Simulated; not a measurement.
**Input and output of a self-consistent single point for SrTe (Fm-3m, 2 atoms in the cell) (unnamed code)**

Level of theory: PBE0, default PAW files made with PBE (plane waves; the unnamed code).

The input file:

Input for the unnamed code:
```yaml
# SrTe
crystal:
  lattice:
    - [0.000000, 3.355835, 3.355835]
    - [3.355835, 0.000000, 3.355835]
    - [3.355835, 3.355835, 0.000000]
  atoms:
    - { symbol: Sr, position_ang: [0.000000, 0.000000, 0.000000] }
    - { symbol: Te, position_ang: [3.355835, 3.355835, 3.355835] }
basis:
  ecutwfc: 420.0
kpoints:
  mp_grid: { grid: [6, 6, 6] }
hamiltonian:
  xc: pbe0
  pseudopotentials: { kind: paw }
scf:
  occupations: { method: gaussian, width: 0.02 }
output:
  forces: true
  eigenvalues: true
  stress: true
```

The program printed (abridged):

```
WARN output.stress: scf.convergence.dr2_threshold = 1e-7 eV (the SCF's general default) is looser than the 2e-10 eV advised for a printed stress (1e-10 eV for …
WARN output.stress: scf.exx.energy_threshold = 1e-6 eV is looser than the 2e-8 eV advised for a stress under a hybrid functional (1e-8 eV for each atom of the …
WARN dft: RAYON_NUM_THREADS=1 ignored (pool sized by the plan → 1); use --threads N
Pseudopotentials: kind: paw
Pseudopotential: Sr, paw, valence charge 10
Pseudopotential: Te, paw, valence charge 16
Crystal: 2 atoms, lattice volume = 75.584 Å³
Basis set: ecut = 420 eV, 1459 PW (Γ), exchange–correlation on 64×64×64 points (8 copies of the dense FFT grid, shifted against one another)
Bands: 17, of which v1, the nominal top of the filled ones, is band 13 counted from 1 (12 counted from 0)
Symmetry: 48 space group operations
Space group: Fm-3m (ITA 225), of the structure as read, at distance tolerance 4.2e-5 Å
k-points: 16 of 216
PAW frozen core: Sr, regenerated for the run's functional, and the local potential with it
PAW frozen core: Te, regenerated for the run's functional, and the local potential with it
Initial density: superposition of atomic densities (neutral atoms: chi_scale 0, normalization atom), corrected by the library's trained network
Initial wavefunctions: pseudopotential atomic-orbital guess
Eigensolver: davidson
Functional: x = pbe(κ = 0.804, μ = 0.2195149727645171), c = pbe(β = 0.06672455060314922), warm-up for x = 0.75 pbe(κ = 0.804, μ = 0.2195149727645171) + 0.25 exact, c = pbe(β = 0.06672455060314922)
   [... inner SCF lines left out ...]
SCF 1 stopped early in 2 iterations: F = -10527.680194 eV  dr2 = 5.65e-5
Functional: x = 0.75 pbe(κ = 0.804, μ = 0.2195149727645171) + 0.25 exact, c = pbe(β = 0.06672455060314922)
Exchange kernel: α = 0.2500, full range, Wigner–Seitz truncation, v(0) = 22310.1505 eV·Å³, q-mesh 6×6×6, nearest image of the exchange supercell L = 28.48 Å, …
SCF 2 stopped early in 6 iterations: F = -10533.983291 eV  dr2 = 9.92e-7
hybrid outer 1: dexx = +7.306e-3 eV, tail = 5.13e-5 eV
Exchange kernel: α = 0.2500, full range, Wigner–Seitz truncation, v(0) = 22310.1505 eV·Å³, q-mesh 6×6×6, nearest image of the exchange supercell L = 28.48 Å, …
SCF 3 converged in 4 iterations: F = -10533.983390 eV  dr2 = 1.56e-9
hybrid outer 2: dexx = +5.005e-7 eV, tail = 1.12e-8 eV, Δε = 1.30e-3 eV (about 4.11e-5 eV left of the loop's levels)
hybrid SCF converged: 2 outer / 10 inner (+2 warm-up), last move |dexx| = 5.01e-7 eV, tail = 1.12e-8 eV
Stability not checked (fock_operator)
Free energy (F): -10533.983391 eV
Frozen-core exchange: fock
Harris-Foulkes:  -10533.983391 eV  (|F-HF|=1.96e-10)
Internal energy: -10533.983391 eV  (E = F + TS)
E sigma→0 (E₀):  -10533.983391 eV
Fermi energy:    7.206028 eV
--- Per-component energies (eV) ---
  E_band       = -439.348979
  E_kinetic    = 425.160612
  E_local      = -2118.474547  (includes V_loc(G=0)·N_el)
  E_nonlocal   = -109.572653
  E_hartree    = 1056.656534
  E_xc         = -229.648175
  E_vxc        = -206.240977  (∫ρ·V_xc dr)
  E_exx        = -79.400977  (= α·E_x^exact, valence–valence)
  E_paw        = -7353.176427  (= ΣΔE_a)
  E_vpaw       = -384.733113  (= ΣTr[D̂ρ^β])
  E_aug_tail   = -0.000192  (compensation charges beyond the density's cutoff)
  E_ewald      = -2125.001958
  E_core_change = -0.525606  (= ΣΔE_core)
  E_smearing   = -0.000000  (= −TS)
  E_closure    = -0.000001  (closes the sum)
  Σ components = -10533.983391   (vs F -10533.983391, Δ=0.00e0)
--- Forces (eV/Å), atoms counted from 1 ---
  atom   1  Sr     0.00000000     0.00000000     0.00000000
  atom   2  Te    -0.00000000     0.00000000    -0.00000000
  max |Σ_I F_I| component: 2.00e-29 eV/Å
--- Stress (GPa, compression-positive) ---
       -0.265728       0.000000      -0.000000
        0.000000      -0.265728       0.000000
       -0.000000      -0.000000      -0.265728
  P = ⅓ Tr σ = -0.2657 GPa (-2.657 kbar)
  The stress holds the Pulay correction. Without it, at fixed plane waves, as pw.x and ABINIT print it: P = -0.2822 GPa
--- Band table (eV; the first three rows and the last of 16) ---
  k-point 0: bands = ["-31.7593", "-31.7593", "-31.7486", "-31.7486", "-31.7486", "-31.5925", "-12.3039", "-12.3039", "-12.3039", "-5.2855", "5.6332", "5.6332", "5.6332", "9.8495", "10.5165", "10.5165", "10.5165"]
  k-point 1: bands = ["-31.7592", "-31.7592", "-31.7486", "-31.7486", "-31.7486", "-31.5914", "-12.3389", "-12.3048", "-12.3048", "-5.1238", "4.5570", "5.2704", "5.2704", "10.2796", "10.8954", "10.8954", "11.3349"]
  k-point 2: bands = ["-31.7592", "-31.7592", "-31.7484", "-31.7484", "-31.7484", "-31.5892", "-12.4068", "-12.3064", "-12.3064", "-4.7741", "3.1332", "4.7097", "4.7097", "10.4971", "11.8368", "11.8368", "12.9206"]
  k-point 15: bands = ["-31.7735", "-31.7590", "-31.7485", "-31.7483", "-31.7481", "-31.5717", "-12.3821", "-12.3545", "-12.3464", "-4.6940", "3.6319", "4.1887", "4.2598", "10.0073", "11.5703", "12.3672", "13.1081"]
```

The run converged, with 12 iterations in all over 3 SCF loops.

The starting cell comes from a database of computed structures (which also holds hypothetical and non-ambient phases and stackings), without a prior relaxation at this level. Spin-orbit coupling is off. The unnamed code's pressure includes its estimate of the finite-basis (Pulay) stress.

Cost on one core of a shared machine: roughly 40 s.
